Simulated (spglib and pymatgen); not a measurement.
Simulated powder pattern, Cu Kα1, λ = 1.54056 Å (kinematic, ideal powder, no thermal factors, no anomalous dispersion; the 14 strongest lines at most, above 1 %, up to 2θ = 90°):

```csv
2θ (°),I/Imax (%)
25.22,3.6
29.20,100
41.77,76
49.42,2.2
51.78,27
60.55,13
68.62,35
76.26,26
```

Which structure gives this pattern?
(A) HoHg, Pm-3m (No. 221), a = b = c = 3.6762 Å, α = β = γ = 90.00°
(B) TiTe2, P-3m1 (No. 164), a = b = 3.8242 Å, c = 6.7183 Å, α = β = 90.00°, γ = 120.00°
(C) HoTe, Fm-3m (No. 225), a = b = c = 6.1114 Å, α = β = γ = 90.00°
(D) SnTe, Fm-3m (No. 225), a = b = c = 6.3716 Å, α = β = γ = 90.00°

C, HoTe, Fm-3m (No. 225), a = b = c = 6.1114 Å, α = β = γ = 90.00°

Other candidates: HoHg, DFT-relaxed, Materials Project mp-1092; SnTe, DFT-relaxed, Materials Project mp-1883; TiTe2, DFT-relaxed, Materials Project mp-1907.

Structure: Materials Project mp-919, relaxed with DFT. Worked out with spglib and pymatgen to 0.01 Å.
